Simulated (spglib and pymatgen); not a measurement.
## ScSnPt in P-62c

Space group P-62c (No. 190); a = b = 7.3941 Å, c = 7.4365 Å, α = β = 90.00°, γ = 120.00°

```
atom  site  symmetry       x       y       z
----  ----  --------  ------  ------  ------
Sc      6h       m..  0.4049  0.0179  0.2500
Sn      6g       .2.  0.2719  0.2719  0.0000
Pt      2b      -6..  0.0000  0.0000  0.2500
Pt      4f       3..  0.3333  0.6667  0.0360
```

Problem. How many optical modes are there at Γ, of which symmetry, and which show in IR and Raman spectra?

Solution. Point group -6m2, 18 atoms in the primitive cell, 54 modes. Γ = 4A1' + 5A2' + 11E' + 4A1'' + 5A2'' + 7E''. Acoustic: E' + A2''. IR active: 10E' + 4A2''. Raman active: 4A1' + 10E' + 7E''. Silent: 5A2' + 4A1''. (Labels as in phonopy's character tables, standard setting.)

Coordinates from mp-18198 of the Materials Project (computed, not measured). Worked out with spglib and pymatgen to 0.01 Å.
